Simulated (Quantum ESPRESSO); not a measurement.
## Convergence series on AlCo (P1, 2 atoms in the cell)

```
AlCo
1.0
    2.81940     0.00000     0.00000
    0.00000     2.81940     0.00000
    0.00000     0.00000     2.81940
Al Co
1 1
Cartesian
  0.01269  -0.00130  -0.01074
  1.39701   1.41100   1.42044
```

Computed with PBE, PSlibrary PAW (PBE) pseudopotentials (plane waves; Quantum ESPRESSO 7.5).

The starting cell comes from a database of computed structures (which also holds hypothetical and non-ambient phases and stackings), without a prior relaxation at this level. Its atoms were displaced at random from the sites of space group no. 221. Spin polarisation is off. In the base run, with a pressure of about 6 GPa the cell is away from its equilibrium volume at this level.

Held fixed: ecutwfc = 50 Ry; ecutrho = 300 Ry; occupations = smearing; smearing = mp; degauss = 0.019992 Ry; potentials = {Al: Al.pbe-n-kjpaw_psl.1.0.0.UPF, Co: Co.pbe-n-kjpaw_psl.1.0.0.UPF}; conv_thr = 1e-10 Ry; mixing_beta = 0.7.

ΔF is the free energy per atom less that of the last row (automatic 18 18 18 0 0 0).

The series runs over K_POINTS = automatic 1 1 1 0 0 0; automatic 2 2 2 0 0 0; automatic 3 3 3 0 0 0; automatic 4 4 4 0 0 0; automatic 5 5 5 0 0 0; automatic 7 7 7 0 0 0; automatic 8 8 8 0 0 0; automatic 9 9 9 0 0 0; automatic 11 11 11 0 0 0; automatic 13 13 13 0 0 0; automatic 15 15 15 0 0 0; automatic 18 18 18 0 0 0.

**Question.** From which setting on does the largest force stay within 0.02 eV/Å of the last one?

**Answer.** From K_POINTS = automatic 3 3 3 0 0 0 on; the one before it is off by 0.064 eV/Å. The value it settles on is 0.280 eV/Å at this level of theory and with the other settings as held.

**Question.** From which setting on does the pressure stay within 0.2 GPa of the last one?

**Answer.** From K_POINTS = automatic 8 8 8 0 0 0 on; the one before it is off by 0.24 GPa. The value it settles on is 6.3 GPa at this level of theory and with the other settings as held.

```tsv
K_POINTS	ΔF (meV/atom)	pressure (GPa)	largest force (eV/Å)	k-points	plane waves
automatic 1 1 1 0 0 0	461.0	-18.08	0.130	1	895
automatic 2 2 2 0 0 0	210.3	15.23	0.344	8	912
automatic 3 3 3 0 0 0	-90.3	3.68	0.269	14	922
automatic 4 4 4 0 0 0	66.0	7.89	0.280	36	920
automatic 5 5 5 0 0 0	-9.0	5.84	0.278	63	912
automatic 7 7 7 0 0 0	-2.3	6.04	0.280	172	917
automatic 8 8 8 0 0 0	2.6	6.40	0.280	260	920
automatic 9 9 9 0 0 0	-0.81	6.27	0.280	365	925
automatic 11 11 11 0 0 0	0.64	6.29	0.280	666	919
automatic 13 13 13 0 0 0	-0.05	6.28	0.280	1099	923
automatic 15 15 15 0 0 0	0.14	6.29	0.280	1688	922
automatic 18 18 18 0 0 0	0.00	6.28	0.280	2920	925
```
